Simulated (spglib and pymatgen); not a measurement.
# V₃AsN: a form to analyse

An unreduced description of a crystal follows.

```
V3AsN
1.0
   -2.72781     0.56910     7.01849
    1.74412    -1.64548     8.93611
   -5.21178     5.11121     5.68477
As N V
2 2 6
Direct
  0.19743   0.47075   0.55460
  0.69743   0.95525   0.07010
  0.44743   0.21300   0.81235
  0.94743   0.21300   0.81235
  0.69743   0.25648   0.76887
  0.49569   0.58860   0.43675
  0.89917   0.58860   0.43675
  0.19743   0.16952   0.85583
  0.99569   0.83740   0.18795
  0.39917   0.83740   0.18795
```

### Question
Find the space group, the conventional cell and the occupied Wyckoff positions.

### Answer
Orthorhombic, point group mmm, Pearson symbol oS20; the primitive cell holds 10 atoms. Sites, in one of the equivalent choices of origin:

Space group Cmcm (No. 63); a = 3.116 Å, b = 10.228 Å, c = 7.551 Å, α = 90.00°, β = 90.00°, γ = 90.00°

| atom | site | symmetry | x | y | z |
|---|---|---|---|---|---|
| V | 4c | m2m | 0.0000 | 0.0435 | 0.7500 |
| V | 8f | m.. | 0.0000 | 0.6244 | 0.0483 |
| As | 4c | m2m | 0.0000 | 0.2577 | 0.2500 |
| N | 4a | 2/m.. | 0.0000 | 0.0000 | 0.0000 |

Coordinates from mp-1079224 of the Materials Project (computed, not measured). Worked out with spglib and pymatgen to 0.01 Å.
